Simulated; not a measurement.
The gradient vanishes at this geometry of [GeBr4]+.

```xyz
5

Br     2.0163    -0.8596     0.7192
Ge    -0.0005    -0.0002     0.0001
Br    -1.1013    -1.6769    -1.1398
Br    -1.3751     0.6874     1.7206
Br     0.4606     1.8493    -1.3001
```
Charge +1, spin multiplicity 2.

Problem. Is this stationary point a minimum or a saddle point for PBE/def2-TZVP, unrestricted? Give the evidence from the Hessian.

Solution. Minimum. Harmonic wavenumbers (cm⁻¹): 42, 57, 57, 58, 89, 218, 269, 274, 274. No other multiplicity that converged ends lower. At this point <S²> = 0.75.
